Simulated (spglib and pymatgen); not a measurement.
```cif
data_InLu3
_chemical_formula_sum 'Lu3 In1'
_space_group_name_H-M_alt 'Pm-3m'
_space_group_IT_number 221
_space_group_name_Hall '-P 4 2 3'
_cell_length_a 4.71722
_cell_length_b 4.71722
_cell_length_c 4.71722
_cell_angle_alpha 90.000
_cell_angle_beta 90.000
_cell_angle_gamma 90.000
loop_
_atom_site_label
_atom_site_type_symbol
_atom_site_symmetry_multiplicity
_atom_site_Wyckoff_symbol
_atom_site_fract_x
_atom_site_fract_y
_atom_site_fract_z
_atom_site_occupancy
Lu1 Lu 3 c 0.00000 0.50000 0.50000 1
In1 In 1 a 0.00000 0.00000 0.00000 1
```

Q: Do the factor-group analysis of the Γ-point phonons.

A: Point group m-3m, 4 atoms in the primitive cell, 12 modes. Γ = 3T1u + T2u. Acoustic: T1u. IR active: 2T1u. Raman active: none. Silent: T2u. (Labels as in phonopy's character tables, standard setting.)

Structure: Materials Project mp-976949, relaxed with DFT. Analysis: spglib and pymatgen, 0.01 Å.
